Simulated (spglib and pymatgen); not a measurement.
# HfTlCdF$_{7}$ structure problem

```cif
data_Cd4F28Hf4Tl4
_chemical_formula_sum 'Hf4 Tl4 Cd4 F28'
_space_group_name_H-M_alt 'Cmcm'
_space_group_IT_number 63
_space_group_name_Hall '-C 2c 2'
_cell_length_a 6.81031
_cell_length_b 11.03093
_cell_length_c 8.47092
_cell_angle_alpha 90.000
_cell_angle_beta 90.000
_cell_angle_gamma 90.000
loop_
_atom_site_label
_atom_site_type_symbol
_atom_site_symmetry_multiplicity
_atom_site_Wyckoff_symbol
_atom_site_fract_x
_atom_site_fract_y
_atom_site_fract_z
_atom_site_occupancy
Hf1 Hf 4 c 0.00000 0.69312 0.25000 1
Tl1 Tl 4 a 0.00000 0.00000 0.00000 1
Cd1 Cd 4 c 0.00000 0.30825 0.25000 1
F1 F 8 g 0.20681 0.14131 0.25000 1
F2 F 4 c 0.00000 0.51073 0.25000 1
F3 F 8 f 0.00000 0.70285 0.01510 1
F4 F 8 g 0.32425 0.34842 0.25000 1
```

Question: With the formal charges Hf +4, Tl +1, Cd +2, F -1, give the electrostatic site potentials and the Ewald energy per formula unit.

Answer: Ewald energy -141.40 eV per HfTlCdF7 (-13643 kJ/mol). Potentials: Hf (4c) -36.39 V, Tl (4a) -10.17 V, Cd (4c) -20.40 V, F (8g at 0.207, 0.141, 0.250) 11.86 V, F (4c) 12.01 V, F (8f) 13.37 V, F (8g at 0.324, 0.348, 0.250) 11.91 V (zero of potential: the cell average). This is the point-charge term alone, without repulsion, polarisation or covalency.

The structure is the DFT-relaxed one (GGA, GGA+U or r2SCAN) of Materials Project entry mp-1212147. (spglib and pymatgen; tolerance 0.01 Å.)
